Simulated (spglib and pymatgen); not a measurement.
Simulated powder pattern, Cu Kα1, λ = 1.54056 Å (kinematic, ideal powder, no thermal factors, no anomalous dispersion; the 14 strongest lines at most, above 1 %, up to 2θ = 90°):

```csv
2θ (°),I/Imax (%)
28.57,9.9
34.26,70
37.52,100
43.69,42
47.83,18
58.92,29
59.14,9.3
65.62,12
67.70,12
67.71,6.1
72.18,28
78.11,13
80.05,3.5
80.06,7.0
```

Q: Which structure gives this pattern?
A. LaY(B2Rh3)2, Pmmm (No. 47), a = 3.1298 Å, b = 5.5022 Å, c = 9.5352 Å, α = β = γ = 90.00°
B. LaCe(B2Rh3)2, Pmmm (No. 47), a = 3.1218 Å, b = 5.5310 Å, c = 9.5813 Å, α = β = γ = 90.00°
C. Ce2B4(IrRh)3, P2/m (No. 10), a = 5.5178 Å, b = 3.1018 Å, c = 9.5513 Å, α = γ = 90.00°, β = 90.01°
D. CeB2Ru2Rh, Cmmm (No. 65), a = 5.6203 Å, b = 9.4888 Å, c = 3.0043 Å, α = β = γ = 90.00°

A: B, LaCe(B2Rh3)2, Pmmm (No. 47), a = 3.1218 Å, b = 5.5310 Å, c = 9.5813 Å, α = β = γ = 90.00°

Other candidates: LaY(B2Rh3)2, DFT-relaxed, Materials Project mp-1222811; Ce2B4(IrRh)3, DFT-relaxed, Materials Project mp-1226873; CeB2Ru2Rh, DFT-relaxed, Materials Project mp-1226655.

The structure is the DFT-relaxed one (GGA, GGA+U or r2SCAN) of Materials Project entry mp-1223015. Analysis: spglib and pymatgen, 0.01 Å.
